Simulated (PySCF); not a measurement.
Gas-phase reaction: SeF4 + H2 ⇌ H2Se + 2 F2

Computed with PySCF and rigid-rotor harmonic-oscillator thermochemistry at 1 bar. † marks an energy on the PBE0/def2-TZVP geometry and frequencies; other levels use their own. 6-31G* has spherical d functions here. All species are closed-shell singlets. B3LYP is the form with VWN-RPA correlation. Se: all electrons, no relativistic terms.

B3LYP/6-31G* gives ΔH°(298 K) = 745 kJ.

**Question.** What do PBE/def2-TZVP†, B3LYP/def2-TZVP†, HF/6-31G* give?

**Answer.** PBE/def2-TZVP†: 801 kJ; B3LYP/def2-TZVP†: 796 kJ; HF/6-31G*: 715 kJ. For scale, ΔH°(298 K) is 745 kJ at this level, 812 kJ at ωB97M-V/def2-TZVP†, and runs from 673 to 872 kJ over the 20 levels computed († marks an energy on the PBE0/def2-TZVP geometry).
